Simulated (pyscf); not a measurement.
H₃Si–O–SiH•–O–SiH₃ + methane (CH₄) → H₃C–SiH(O–SiH₃)–O–SiH₃ + H atom (H•), a substitution at C (doublet surface; C–H broken, C–Si formed). Structures and frequencies: ωB97X-D3(BJ)/def2-SVP in PySCF. Energies in kcal/mol from the separated reactants.

Small-basis levels: PySCF, no dispersion term, spherical d functions. Open shells are spin-unrestricted. 

```
level                   barrier  reaction energy
----------------------  -------  ---------------
MP2/6-31G*                 52.8             +6.7
B3LYP/STO-3G               62.7            +32.7
B3LYP/LANL2DZ              52.8            +25.0
B3LYP/6-31G*               47.8            +19.6
B3LYP/6-311+G**             ___            +20.6
PBE/def2-SVP                ___            +15.6
B3LYP/def2-SVP             45.7            +18.0
ωB97M-D3(BJ)/def2-TZVP      ___            +11.6
```

**Question.** Complete the blanks.

**Answer.** 
- B3LYP/6-311+G**, barrier: 47.9
- PBE/def2-SVP, barrier: 38.9
- ωB97M-D3(BJ)/def2-TZVP, barrier: 44.5

Against the last row the barrier runs from -5.6 (PBE/def2-SVP) to +18.2 kcal/mol (B3LYP/STO-3G). ωB97M-D3(BJ)/def2-TZVP has limits of its own. This is the saddle that the search found; another between the same sides may lie lower. The angle at the attacked C is 173°.
